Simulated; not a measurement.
Worked example: self-consistent single point of the (001) slab of Mg (cut from a parent of space group no. 194; 4 atoms in the cell) in the unnamed code

Method of the run: LDA (PW92), PAW files made with PBE (plane waves; the unnamed code).

This input was run:

Input for the unnamed code:
```yaml
# Mg
crystal:
  lattice:
    - [3.20037000, 0.00000000, 0.00000000]
    - [-1.60018500, 2.77160200, 0.00000000]
    - [0.00000000, 0.00000000, 21.79159700]
  atoms:
    - { symbol: Mg, position_ang: [1.60018660, 0.92386641, 9.59719365] }
    - { symbol: Mg, position_ang: [-0.00000160, 1.84773559, 7.00000575] }
    - { symbol: Mg, position_ang: [1.60018660, 0.92386641, 14.79159125] }
    - { symbol: Mg, position_ang: [-0.00000160, 1.84773559, 12.19440335] }
basis:
  ecutwfc: 420.0
kpoints:
  mp_grid: { grid: [11, 11, 1] }
hamiltonian:
  xc: lda
  pseudopotentials: { paw: { folder: ./paw }, kind: paw }
scf:
  occupations: { method: fermi_dirac, width: 0.1 }
output:
  forces: true
  eigenvalues: true
  stress: true
```

The program printed (abridged):

```
WARN the atoms were moved onto the symmetric positions of the space group found under crystal.symmetry.tolerance 1.0e-5 (fractional …
WARN dft: RAYON_NUM_THREADS=1 ignored (pool sized by the plan → 1); use --threads N
Pseudopotentials: kind: paw
Pseudopotential: Mg, paw, valence charge 10
Crystal: 4 atoms, lattice volume = 193.295 Å³
Basis set: ecut = 420 eV, 3817 PW (Γ)
Bands: 24, of which v1, the nominal top of the filled ones, is band 20 counted from 1 (19 counted from 0)
Symmetry: 12 space group operations
Space group: P-3m1 (ITA 164), of the structure as read, at distance tolerance 5.8e-5 Å
k-points: 16 of 121
PAW frozen core: Mg, regenerated for the run's functional, and the local potential with it
Initial density: superposition of atomic densities (neutral atoms: chi_scale 0, normalization atom)
Initial wavefunctions: pseudopotential atomic-orbital guess
Eigensolver: davidson
Functional: x = slater, c = lda
SCF iter   1: F=—  HF=-7605.947673 eV  |F-HF|=—  |Δ(HF+E_count)|=         —  Δρ=1.16e-2  dr2=1.70e0  ethr=3.10e-3  ⟨swp⟩=7.9  Hψ=1911  notcnv=0
all-band conjugate gradients solve this SCF's bands
preconditioner: auto → LDOS
SCF iter   2: F=—  HF=-7605.718715 eV  |F-HF|=—  |Δ(HF+E_count)|=   2.29e-1  Δρ=5.25e-3  dr2=2.66e-1  ethr=3.10e-3  ⟨swp⟩=3.3  Hψ=832  notcnv=0
SCF iter   3: F=—  HF=-7605.691716 eV  |F-HF|=—  |Δ(HF+E_count)|=   2.70e-2  Δρ=1.11e-3  dr2=5.24e-3  ethr=6.64e-4  ⟨swp⟩=2.2  Hψ=505  notcnv=0
SCF iter   4: F=—  HF=-7605.691765 eV  |F-HF|=—  |Δ(HF+E_count)|=   4.83e-5  Δρ=1.85e-4  dr2=1.36e-4  ethr=1.31e-5  ⟨swp⟩=2.0  Hψ=436  notcnv=0
SCF iter   5: F=—  HF=-7605.691787 eV  |F-HF|=—  |Δ(HF+E_count)|=   2.23e-5  Δρ=2.95e-5  dr2=9.91e-6  ethr=3.39e-7  ⟨swp⟩=2.0  Hψ=449  notcnv=0
SCF iter   6: F=—  HF=-7605.691760 eV  |F-HF|=—  |Δ(HF+E_count)|=   2.73e-5  Δρ=7.03e-6  dr2=2.29e-7  ethr=2.48e-8  ⟨swp⟩=1.9  Hψ=425  notcnv=0
SCF iter   7: F=-7605.691760 eV  HF=-7605.691760 eV  |F-HF|=6.10e-10  |Δ(HF+E_count)|=   2.08e-8  Δρ=1.61e-6  dr2=7.04e-9  ethr=2.50e-10  ⟨swp⟩=8.1  Hψ=1794  notcnv=0
SCF 1 converged in 7 iterations: F = -7605.691760 eV  dr2 = 7.04e-9
SCF converged after 7 iterations
Free energy (F): -7605.691760 eV
Harris-Foulkes:  -7605.691760 eV  (|F-HF|=6.10e-10)
Internal energy: -7605.622173 eV  (E = F + TS)
E sigma→0 (E₀):  -7605.656966 eV
Entropy (-TS):   -0.069586 eV (-17.397 meV/atom)
Fermi energy:    0.602512 eV
--- Per-component energies (eV) ---
  E_band       = -1626.591941
  E_kinetic    = 276.487243
  E_local      = -23828.675575  (includes V_loc(G=0)·N_el)
  E_nonlocal   = 784.846906
  E_hartree    = 10726.667325
  E_xc         = -101.495667
  E_vxc        = -131.828614  (∫ρ·V_xc dr)
  E_paw        = -1121.323243  (= ΣΔE_a)
  E_vpaw       = -180.748197  (= ΣTr[D̂ρ^β])
  E_aug_tail   = -0.000525  (compensation charges beyond the density's cutoff)
  E_ewald      = 5657.269443
  E_core_change = 0.601918  (= ΣΔE_core)
  E_smearing   = -0.069586  (= −TS)
  E_closure    = 0.000000  (closes the sum)
  Σ components = -7605.691760   (vs F -7605.691760, Δ=0.00e0)
--- Forces (eV/Å), atoms counted from 1 ---
  atom   1  Mg    -0.00000000     0.00000000     0.03987630
  atom   2  Mg     0.00000000    -0.00000000     0.08986771
  atom   3  Mg    -0.00000000     0.00000000    -0.08986771
  atom   4  Mg     0.00000000    -0.00000000    -0.03987630
  max |Σ_I F_I| component: 1.39e-17 eV/Å
--- Stress (GPa, compression-positive) ---
       -1.727074      -0.000000       0.000000
       -0.000000      -1.727074       0.000000
       -0.000000       0.000000      -0.666235
  P = ⅓ Tr σ = -1.3735 GPa (-13.735 kbar)
  The stress holds the Pulay correction. Without it, at fixed plane waves, as pw.x and ABINIT print it: P = -1.3762 GPa
--- Band table (eV; the first three rows and the last of 16) ---
  k-point 0: bands = ["-74.8991", "-74.8991", "-74.6730", "-74.6715", "-42.3516", "-42.3516", "-42.3000", "-42.3000", "-42.3000", "-42.3000", "-42.1115", "-42.0952", "-42.0858", "-42.0858", "-42.0833", "-42.0833", "-5.9709", "-5.1835", "-3.8866", [...]
  k-point 1: bands = ["-74.8990", "-74.8990", "-74.6728", "-74.6713", "-42.3514", "-42.3513", "-42.3018", "-42.3018", "-42.3004", "-42.3004", "-42.1111", "-42.0955", "-42.0874", "-42.0863", "-42.0851", "-42.0837", "-5.8088", "-5.0225", "-3.7270", [...]
  k-point 2: bands = ["-74.8986", "-74.8986", "-74.6723", "-74.6710", "-42.3507", "-42.3507", "-42.3068", "-42.3068", "-42.3017", "-42.3017", "-42.1099", "-42.0969", "-42.0913", "-42.0899", "-42.0877", "-42.0848", "-5.3245", "-4.5414", "-3.2503", [...]
  k-point 15: bands = ["-74.8970", "-74.8970", "-74.6702", "-74.6700", "-42.3483", "-42.3483", "-42.3185", "-42.3185", "-42.3140", "-42.3140", "-42.1064", "-42.1061", "-42.1021", "-42.0987", "-42.0956", "-42.0956", "-0.1885", "-0.1834", "0.5190", [...]
```

The run converged in 7 iterations.

The starting cell has typed, rounded lattice constants, without a prior relaxation at this level. The slab is cut from that crystal, and its faces are unrelaxed. Its lattice was rescaled by up to half a per cent.
